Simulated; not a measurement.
Isomers of C2H6AlF, B3LYP-D3(BJ)/def2-TZVP minima from an xTB search, which can miss the lowest.
Isomer 1, SMILES [CH3][Al]([CH3])[F] (charge 0, multiplicity 1):
```csv
atom,x (Å),y (Å),z (Å)
C,1.7347,-0.2007,0.1919
Al,0.0034,0.6386,-0.1037
C,-1.7225,-0.2614,-0.1192
F,-0.0164,2.2820,-0.3654
H,1.8186,-0.5590,1.2230
H,2.5657,0.4826,0.0098
H,1.8650,-1.0762,-0.4508
H,-2.4170,0.2059,0.5844
H,-1.6431,-1.3201,0.1370
H,-2.1882,-0.1918,-1.1068
```
Isomer 2, SMILES C[CH2][AlH][F] (charge 0, multiplicity 1, Z-matrix in Å and degrees):
```
C
H 1 1.0963
H 1 1.0963 2 104.52
C 1 1.5369 2 110.33 3 118.58
H 4 1.0924 1 111.73 2 -177.69
H 4 1.0924 5 106.82 1 122.46
H 4 1.0927 5 107.22 6 114.67
Al 1 1.9515 2 108.00 3 -114.82
F 8 1.6603 1 118.45 2 56.09
H 8 1.5756 9 115.94 1 -180.00
```

Correlated levels freeze the cores. MP2 and its Hartree–Fock in cc-pV(Q+d)Z are density fitted.

The values were computed with an electronic-structure code (Gaussian basis) for Hartree–Fock, density functionals and correlated methods. Each number belongs to the level named beside it.

The energy of isomer 2 above isomer 1 is E(isomer 2) − E(isomer 1). Total energies (hartree):

| level | isomer 2 | isomer 1 |
|---|---|---|
| HF/cc-pV(T+d)Z | -420.7389708 | -420.7611737 |
| MP2/cc-pV(T+d)Z | -421.4288666 | -421.4541692 |
| HF/cc-pV(Q+d)Z | -420.7567789 | -420.7788668 |
| MP2/cc-pV(Q+d)Z | -421.4980214 | -421.5236002 |
| CCSD(T)/cc-pV(T+d)Z | -421.4868512 | -421.5113926 |

Question: Work out the energy of isomer 2 above isomer 1 at the basis-set limit: extrapolate the MP2 correlation part as X⁻³, take Hartree–Fock from the larger set, and add the CCSD(T) − MP2 difference of cc-pV(T+d)Z.

Answer: 
1. Differences (1 hartree = 627.509 kcal/mol): HF/cc-pV(T+d)Z 13.933; MP2/cc-pV(T+d)Z 15.878; HF/cc-pV(Q+d)Z 13.860; MP2/cc-pV(Q+d)Z 16.051; CCSD(T)/cc-pV(T+d)Z 15.400.
2. Correlation parts, MP2 less HF: 1.945 in cc-pV(T+d)Z (X = 3), 2.191 in cc-pV(Q+d)Z (X = 4).
3. Limit (4³·(2.191) − 3³·(1.945))/(4³ − 3³) = 2.370; with HF/cc-pV(Q+d)Z it gives 16.230.
4. CCSD(T) less MP2 in cc-pV(T+d)Z: -0.478.
Result: 15.75 kcal/mol, against 15.88 at MP2/cc-pV(T+d)Z. It is an estimate of this method's limit, not of the exact value.

The program is a first-principles code.
